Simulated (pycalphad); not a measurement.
An equivalent pycalphad script:

```python
from pycalphad import Database, equilibrium, calculate, variables as v
import numpy as np
db = Database('COST507.tdb')
comps = ['TI', 'MO', 'VA']
phases = ['BCC_A2', 'HCP_A3', 'LIQUID']
eq = equilibrium(db, comps, phases, {v.X('MO'): 0.0024, v.T: np.arange(2850, 499, -40), v.P: 101325, v.N: 1}, output=['HM', 'SM'])
```

Computed with pycalphad from the COST 507 light-alloy database (1999), at 1 atm. These are 1990s assessments: newer ones move some temperatures and phases. Phase fractions are per mole of atoms. Diffusion is slow at the low end, where real alloys seldom reach equilibrium.

Results at three of the temperatures:

```
T = 2330.00 K, P = 101325 Pa, N = 1 mol of atoms
G = -160377 J/mol, H = 87986 J/mol, S = 106.59 J/(mol K)  (SER reference)
chemical potentials (J/mol): Ti -160150, Mo -254874
phase             fraction      x(Ti)      x(Mo)
LIQUID              1.0000     0.9976     0.0024
```

```
T = 1010.00 K, P = 101325 Pa, N = 1 mol of atoms
G = -45505 J/mol, H = 21054 J/mol, S = 65.90 J/(mol K)  (SER reference)
chemical potentials (J/mol): Ti -45459, Mo -64635
phase             fraction      x(Ti)      x(Mo)
HCP_A3              1.0000     0.9976     0.0024
```

```
T = 530.00 K, P = 101325 Pa, N = 1 mol of atoms
G = -18206 J/mol, H = 6266 J/mol, S = 46.17 J/(mol K)  (SER reference)
chemical potentials (J/mol): Ti -18204, Mo -19193
phase             fraction      x(Ti)      x(Mo)
HCP_A3              0.9970     0.9995   0.000515
BCC_A2              0.0030     0.3811     0.6189
```

Changes of the phase set, refined by bisection:

```
T (K)   phases above  phases below
------  ------------  ------------
1942.6        liquid  bcc + liquid
1942.2  bcc + liquid           bcc
1149.2           bcc     bcc + hcp
1075.5     bcc + hcp           hcp
703.6            hcp     bcc + hcp
```

BCC_A2 is bcc; HCP_A3 is hcp.
